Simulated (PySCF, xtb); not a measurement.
SiClI₃, SMILES Cl[Si](I)(I)I.

Geometry: PBE-D3(BJ)/def2-SVP. The def2 effective core potentials stand for the cores of I; spin–orbit coupling is left out.

Level of theory: C-PCM-PBE0/def2-SVP (PySCF).

The values are the electrostatic part of the solvation free energy, E(continuum) − E(gas) at the gas-phase geometry, in a cavity of scaled van der Waals radii (PySCF's table); cavitation and dispersion terms are not included. In vacuum the orbital gap is 5.14 eV. The dipole moment in vacuum is 0.52 D.

Problem. Estimate the values in water (ε = 78.36), methanol (ε = 32.61), N,N-dimethylformamide (ε = 37.22). (An estimate is asked for; the answer gives what the named calculation found.)

Solution. 
```json
[
 {"solvent": "water", "ε": "78.36", "ΔG(elec) (kcal/mol)": "-1.5", "dipole (D)": "0.73", "gap (eV)": "5.20"},
 {"solvent": "methanol", "ε": "32.61", "ΔG(elec) (kcal/mol)": "-1.5", "dipole (D)": "0.73", "gap (eV)": "5.20"},
 {"solvent": "N,N-dimethylformamide", "ε": "37.22", "ΔG(elec) (kcal/mol)": "-1.5", "dipole (D)": "0.73", "gap (eV)": "5.20"}
]
```

For comparison, GFN2-xTB/ALPB(water) (xtb, at the GFN2-xTB geometry, all terms of that model) gives -2.9 kcal/mol.
